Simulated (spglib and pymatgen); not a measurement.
## MnO structure problem

Space group P6₃mc (No. 186); a = b = 3.4200 Å, c = 5.3472 Å, α = β = 90.00°, γ = 120.00°

```tsv
atom	site	symmetry	x	y	z
Mn	2b	3m.	0.6667	0.3333	0.4987
O	2b	3m.	0.3333	0.6667	0.3877
```

Task: With the formal charges Mn +2, O -2, give the electrostatic site potentials and the Ewald energy per formula unit.

Result: Ewald energy -45.78 eV per MnO (-4418 kJ/mol). Potentials: Mn (2b) -22.89 V, O (2b) 22.89 V (zero of potential: the cell average). This is the point-charge term alone, without repulsion, polarisation or covalency.

Coordinates from mp-999539 of the Materials Project (computed, not measured). By spglib and pymatgen, symprec 0.01 Å.
